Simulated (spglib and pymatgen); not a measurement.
Simulated powder pattern, Co Kα, λ = 1.79026 Å (kinematic, ideal powder, no thermal factors, no anomalous dispersion; the 14 strongest lines at most, above 1 %, up to 2θ = 90°):

| 2θ (°) | I/Imax (%) |
|---|---|
| 13.78 | 16 |
| 26.87 | 56 |
| 27.75 | 35 |
| 30.31 | 86 |
| 39.01 | 74 |
| 47.45 | 100 |
| 50.71 | 71 |
| 55.86 | 32 |
| 63.05 | 18 |
| 65.33 | 17 |
| 71.98 | 25 |
| 80.04 | 24 |
| 82.56 | 17 |
| 88.36 | 17 |

**Question.** Pick the candidate that matches the pattern.
A) Ca(ZnSb)2, P-3m1 (No. 164), a = b = 4.4494 Å, c = 7.4642 Å, α = β = 90.00°, γ = 120.00°
B) Nd2ZnSb4, P-4m2 (No. 115), a = b = 4.3772 Å, c = 10.1374 Å, α = β = γ = 90.00°
C) Ca(ZnSi)2, I4/mmm (No. 139), a = b = 4.2124 Å, c = 10.1000 Å, α = β = γ = 90.00°
D) Tb2ZnSb4, P-4m2 (No. 115), a = b = 4.3005 Å, c = 9.9831 Å, α = β = γ = 90.00°

**Answer.** A, Ca(ZnSb)2, P-3m1 (No. 164), a = b = 4.4494 Å, c = 7.4642 Å, α = β = 90.00°, γ = 120.00°

Other candidates: Ca(ZnSi)2, DFT-relaxed, Materials Project mp-12137; Nd2ZnSb4, DFT-relaxed, Materials Project mp-1220245; Tb2ZnSb4, DFT-relaxed, Materials Project mp-1217675.

Structure: Materials Project mp-7429, relaxed with DFT. Analysis: spglib and pymatgen, 0.01 Å.
